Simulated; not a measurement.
**Convergence series on GaN (P6_3mc, 4 atoms in the cell)**

```xyz
4
Lattice="3.1401 0.0000 0.0000 -1.5701 2.7194 0.0000 0.0000 0.0000 5.1129" Properties=species:S:1:pos:R:3 pbc="T T T"
Ga     1.5701     0.9065     2.5518
Ga     0.0000     1.8130     5.1082
N      1.5701     0.9065     4.4785
N      0.0000     1.8130     1.9220
```

Method: HSE06, default PAW files made with PBE (plane waves).

The starting cell comes from a database of computed structures (which also holds hypothetical and non-ambient phases and stackings), without a prior relaxation at this level. Its lattice was rescaled by a random factor within 2.5 % of one. In the base run, with a pressure of about 9 GPa the cell is away from its equilibrium volume at this level. The program's pressure includes its estimate of the finite-basis (Pulay) stress.

Held fixed: basis.ecutwfc = 420 eV; hamiltonian.xc = hse06; hamiltonian.pseudopotentials = {kind: paw} (the program's default PAW files); scf.occupations.method = fixed.

ΔF is the free energy per atom less that of the last row (10 10 5).

```tsv
kpoints.mp_grid.grid	ΔF (meV/atom)	pressure (GPa)	largest force (eV/Å)	gap on the mesh (eV)	k-points	rough core time (s)
6 6 3	1.28	8.83	0.003	3.513	14	50
7 7 3	0.73	8.84	0.003	3.511	16	70
7 7 4	0.21	8.84	0.004	3.510	24	80
8 8 5	0.07	8.84	0.004	3.509	30	100
10 10 5	0.00	8.84	0.004	3.509	42	300
```

Energy within 0.5 meV/atom of the last row: from kpoints.mp_grid.grid = 7 7 4 on; the one before it is off by 0.73 meV/atom.

Gaps are taken between levels on the mesh.

Keys are those of the program.
